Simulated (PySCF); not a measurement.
CH₆AlAsO, SMILES [AlH]([O]C)[AsH2].

Geometry: PBE-D3(BJ)/def2-SVP. The structure was generated by enumeration; whether it is a known compound was not checked. Other conformers were not sampled.

Method: PBE-D3(BJ)/def2-SVP in PySCF.

Frequencies are harmonic and unscaled.

| mode | ν (cm⁻¹) | IR (km/mol) | moving atoms (share of kinetic energy) |
|---|---|---|---|
| 1 | 70 | 0.6 | H 70 %, Al 12 % |
| 2 | 90 | 2.0 | H 41 %, Al 22 %, C 20 %, O 11 % |
| 3 | 94 | 0.5 | H 58 %, O 18 %, C 14 % |
| 4 | 119 | 3.3 | H 55 %, O 37 % |
| 5 | 162 | 9.8 | O 44 %, C 22 %, H 17 %, As 15 % |
| 6 | 325 | 10.8 | Al 56 %, As 23 %, H 16 % |
| 7 | 373 | 58.3 | H 89 % |
| 8 | 523 | 53.2 | H 86 %, Al 11 % |
| 9 | 541 | 23.8 | H 87 %, Al 9 % |
| 10 | 636 | 116.1 | H 76 %, O 15 % |
| 11 | 715 | 131.5 | Al 46 %, H 22 %, C 17 %, O 15 % |
| 12 | 950 | 20.7 | H 99 % |
| 13 | 1136 | 75.4 | H 62 %, C 24 %, O 14 % |
| 14 | 1144 | 0.1 | H 76 %, C 19 % |
| 15 | 1191 | 287.2 | O 50 %, C 32 %, H 15 % |
| 16 | 1419 | 1.4 | H 97 % |
| 17 | 1424 | 2.3 | H 94 % |
| 18 | 1429 | 31.1 | H 90 %, C 9 % |
| 19 | 1855 | 210.0 | H 96 % |
| 20 | 2114 | 62.3 | H 99 % |
| 21 | 2135 | 70.6 | H 99 % |
| 22 | 2907 | 123.0 | H 97 % |
| 23 | 2983 | 46.8 | H 91 %, C 9 % |
| 24 | 2997 | 35.4 | H 90 %, C 10 % |
